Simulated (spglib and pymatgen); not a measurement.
Space group Fm-3m (No. 225); a = b = c = 5.247 Å, α = β = γ = 90.00°

```
atom  site  symmetry       x       y       z
----  ----  --------  ------  ------  ------
Zr      4a      m-3m  0.0000  0.0000  0.0000
S       4b      m-3m  0.5000  0.5000  0.5000
```

Q: What layers does a cut along (110) meet, and what is the surface unit cell?

A: Surface mesh 3.710 Å × 5.247 Å, angle 90.0°, area 19.47 Å². The stacking repeats (up to a lateral shift) every 1.855 Å. Layers (atoms within 0.1 Å grouped), per mesh:

```tsv
layer	height (Å)	atoms	gap to next (Å)
1	0.00	S Zr	1.86
```

The structure is the DFT-relaxed one (GGA, GGA+U or r2SCAN) of Materials Project entry mp-1925. Worked out with spglib and pymatgen to 0.01 Å.
